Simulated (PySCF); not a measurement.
Method: PBE-D3(BJ)/def2-TZVP // r2SCAN-D4/def2-TZVP (PySCF 2.14.0). All species are isolated molecules in the gas phase. One relaxed conformer stands for a flexible species; it need not be the lowest. 

Reference species (SMILES): `F[Si](F)[GeH3]` (neutral, multiplicity 2).

The highest occupied spin orbital is -5.23 eV.

Changed species: `F[Si](F)S` (F–Si–S–H torsion 62°) (radical fragment; the reference has radical fragment).

### Question
Give the shifts of the highest occupied spin orbital.

### Answer
the highest occupied spin orbital falls by 0.43 eV, to -5.66 eV.
